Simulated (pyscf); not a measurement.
Optimised with ωB97X-D3(BJ)/def2-SVP in PySCF.

`[CH3][O][SiH2][OH]` + `[H][H]` → `[CH3][O][SiH3]` + `[OH2]`
Surface: singlet. Broken: O–Si, H–H. Formed: H–Si, H–O. Give ΔE‡ and ΔE from ωB97M-D3(BJ)/def2-TZVP, relative to the separated reactants.

ΔE‡ = 54.0 kcal/mol, ΔE = +21.5 kcal/mol. Zero-point energy shifts the barrier by +3.0 kcal/mol. It is a four-centre exchange, with an imaginary mode of 1344i cm⁻¹. H₃C–O–SiH₃ lies 23.7 kcal/mol over its isomer H₃C–SiH₂–OH, and others may lie lower still (electronic energy, ωB97M-D3(BJ)). One saddle was located; it need not be the lowest between these sides.
